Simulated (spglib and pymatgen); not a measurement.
**TaV2 in Fd-3m**

Space group Fd-3m, origin choice 1 (No. 227); a = b = c = 7.1078 Å, α = β = γ = 90.00°

```
atom  site  symmetry       x       y       z
----  ----  --------  ------  ------  ------
Ta      8b      -43m  0.5000  0.5000  0.5000
V      16c      .-3m  0.1250  0.1250  0.1250
```

All V atoms are moved by 0.15 Å along [010], the rest is kept.

What space group results, and how do the sites split?

Tetragonal, point group 4mm (order 8, from 48), Pearson symbol tI12. (No energy is implied.) Sites in one of the equivalent settings:

Space group I4₁md (No. 109); a = b = 5.026 Å, c = 7.108 Å, α = β = γ = 90.00°

| atom | site | symmetry | x | y | z |
|---|---|---|---|---|---|
| Ta | 4a | 2mm. | 0.0000 | 0.0000 | 0.2500 |
| V | 8b | .m. | 0.2500 | 0.0000 | 0.6461 |

The structure is the DFT-relaxed one (GGA, GGA+U or r2SCAN) of Materials Project entry mp-567276. Analysis: spglib and pymatgen, 0.01 Å.
